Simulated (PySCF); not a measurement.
Gas-phase reaction: 2 TiCl₂(OH)₂ + 2 Cl ⇌ 2 TiCl₃OH + H₂O₂

Computed with PySCF and rigid-rotor harmonic-oscillator thermochemistry at 1 bar. † marks an energy on the PBE0/def2-TZVP geometry and frequencies; other levels use their own. MP2 and CCSD(T) freeze the core. 6-31G* has spherical d functions here. Open shells (unrestricted): Cl (multiplicity 2); the rest are closed-shell singlets. Spin-orbit splitting is ignored; it lowers the true energy and changes the entropy of Cl. B3LYP is the form with VWN-RPA correlation. TiCl₂(OH)₂, TiCl₃OH: computed as isolated molecules; such fragments, hydroxides, amides, oligomers or adducts are transient or little studied in the gas. MP2 isn't extrapolated to the basis-set limit. CCSD(T) isn't extrapolated to the basis-set limit. Warning, large T1 diagnostic: TiCl₂(OH)₂, TiCl₃OH (CCSD(T)/def2-SVP†).

```json
[
 {"level": "B3LYP/6-31G*", "ΔH°(298 K), kJ": "…"},
 {"level": "B3LYP/def2-TZVP†", "ΔH°(298 K), kJ": "-96"},
 {"level": "BLYP/def2-TZVP†", "ΔH°(298 K), kJ": "…"},
 {"level": "CCSD(T)/def2-SVP†", "ΔH°(298 K), kJ": "-60"},
 {"level": "HF/def2-TZVP†", "ΔH°(298 K), kJ": "…"},
 {"level": "MP2/def2-TZVPP†", "ΔH°(298 K), kJ": "…"},
 {"level": "PBE/def2-TZVP†", "ΔH°(298 K), kJ": "-152"},
 {"level": "PBE0/def2-QZVP†", "ΔH°(298 K), kJ": "-122"},
 {"level": "LDA/def2-TZVP†", "ΔH°(298 K), kJ": "-216"},
 {"level": "ωB97M-V/def2-TZVP†", "ΔH°(298 K), kJ": "-115"}
]
```

### Question
Fill in the missing entries.

### Answer

- B3LYP/6-31G*, ΔH°(298 K), kJ: -72
- BLYP/def2-TZVP†, ΔH°(298 K), kJ: -112
- HF/def2-TZVP†, ΔH°(298 K), kJ: 76
- MP2/def2-TZVPP†, ΔH°(298 K), kJ: -120
